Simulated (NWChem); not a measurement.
Isomers of C2H3BFNO, each optimised at PBE0/def2-SVP with NWChem, gas phase unless a solvent is named. Flexible species stand in one conformer each, which need not be the lowest.  Relative energies count from the lowest isomer at each level and are electronic, without zero-point energy, on those geometries.

A: B1(F)OC=NC1
B: N#CCB(O)F
C: CB(F)OC#N

Problem. Which isomer is lowest, and do the levels agree? Levels: PBE0/def2-SVP; PBE/def2-TZVP; B3LYP/def2-TZVP; PBE0/def2-TZVP; Hartree-Fock/def2-TZVP; LDA (Slater exchange, VWN5)/def2-TZVP; CAM-B3LYP/def2-TZVP.

Solution. All put B lowest.
```
quantity                                                              A    B     C
-----------------------------------------------------------------  ----  ---  ----
relative energy, PBE0/def2-SVP (kcal/mol)                           8.1  0.0  19.9
relative energy, PBE/def2-TZVP (kcal/mol)                          11.2  0.0  19.5
relative energy, B3LYP/def2-TZVP (kcal/mol)                        15.7  0.0  19.7
relative energy, PBE0/def2-TZVP (kcal/mol)                         10.5  0.0  20.6
relative energy, Hartree-Fock/def2-TZVP (kcal/mol)                 19.1  0.0  20.4
relative energy, LDA (Slater exchange, VWN5)/def2-TZVP (kcal/mol)   3.4  0.0  20.0
relative energy, CAM-B3LYP/def2-TZVP (kcal/mol)                    14.0  0.0  20.4
```
